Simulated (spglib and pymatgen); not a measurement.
Simulated powder pattern, Cu Kα, λ = 1.54184 Å (kinematic, ideal powder, no thermal factors, no anomalous dispersion; the 14 strongest lines at most, above 1 %, up to 2θ = 90°):

```json
[
 {"2θ (°)": "13.64", "I/Imax (%)": "27"},
 {"2θ (°)": "14.97", "I/Imax (%)": "32"},
 {"2θ (°)": "15.41", "I/Imax (%)": "100"},
 {"2θ (°)": "19.96", "I/Imax (%)": "33"},
 {"2θ (°)": "21.27", "I/Imax (%)": "36"},
 {"2θ (°)": "27.81", "I/Imax (%)": "33"},
 {"2θ (°)": "29.73", "I/Imax (%)": "29"},
 {"2θ (°)": "31.10", "I/Imax (%)": "40"},
 {"2θ (°)": "31.21", "I/Imax (%)": "32"},
 {"2θ (°)": "31.66", "I/Imax (%)": "72"},
 {"2θ (°)": "34.04", "I/Imax (%)": "23"},
 {"2θ (°)": "34.10", "I/Imax (%)": "45"},
 {"2θ (°)": "41.32", "I/Imax (%)": "24"},
 {"2θ (°)": "49.87", "I/Imax (%)": "21"}
]
```

Q: To which candidate does the pattern belong?
A. Li3In2(PO4)3, R-3, hexagonal axes (No. 148), a = b = 8.5104 Å, c = 23.2300 Å, α = β = 90.00°, γ = 120.00°
B. NaVPO5, P2₁/c (No. 14), a = 6.4973 Å, b = 8.4273 Å, c = 6.9857 Å, α = γ = 90.00°, β = 114.76°
C. Na3P2H4O7, P-1 (No. 2), a = 6.0722 Å, b = 6.2532 Å, c = 11.5108 Å, α = 99.35°, β = 95.49°, γ = 117.60°
D. Na3In2(PO4)3, C2/c (No. 15), a = 12.6256 Å, b = 12.9792 Å, c = 6.7058 Å, α = γ = 90.00°, β = 114.36°

A: D, Na3In2(PO4)3, C2/c (No. 15), a = 12.6256 Å, b = 12.9792 Å, c = 6.7058 Å, α = γ = 90.00°, β = 114.36°

Other candidates: Na3P2H4O7, DFT-relaxed, Materials Project mp-696019; NaVPO5, DFT-relaxed, Materials Project mp-19291; Li3In2(PO4)3, DFT-relaxed, Materials Project mp-6425.

Structure: Materials Project mp-17349, relaxed with DFT. Worked out with spglib and pymatgen to 0.01 Å.
